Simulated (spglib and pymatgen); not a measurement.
# HfAlFe in Amm2

```cif
data_Al8Fe8Hf8
_chemical_formula_sum 'Hf8 Al8 Fe8'
_space_group_name_H-M_alt 'Amm2'
_space_group_IT_number 38
_space_group_name_Hall 'A 2 -2'
_cell_length_a 8.33988
_cell_length_b 5.10505
_cell_length_c 8.77216
_cell_angle_alpha 90.000
_cell_angle_beta 90.000
_cell_angle_gamma 90.000
loop_
_atom_site_label
_atom_site_type_symbol
_atom_site_symmetry_multiplicity
_atom_site_Wyckoff_symbol
_atom_site_fract_x
_atom_site_fract_y
_atom_site_fract_z
_atom_site_occupancy
Hf1 Hf 4 c 0.30411 0.00000 0.33542 1
Hf2 Hf 4 c 0.17911 0.00000 0.66899 1
Al1 Al 4 c 0.23999 0.00000 0.99429 1
Al2 Al 4 e 0.50000 0.25586 0.08846 1
Fe1 Fe 2 b 0.50000 0.50000 0.33377 1
Fe2 Fe 4 d 0.00000 0.23941 0.41108 1
Fe3 Fe 2 a 0.00000 0.00000 0.17015 1
```

How many optical modes are there at Γ, of which symmetry, and which show in IR and Raman spectra?

Point group mm2, 12 atoms in the primitive cell, 36 modes. Γ = 12A1 + 5A2 + 10B1 + 9B2. Acoustic: A1 + B1 + B2. IR active: 11A1 + 9B1 + 8B2. Raman active: 11A1 + 5A2 + 9B1 + 8B2. Silent: none. (Labels as in phonopy's character tables, standard setting.)

Coordinates from mp-1224642 of the Materials Project (computed, not measured). Analysis: spglib and pymatgen, 0.01 Å.
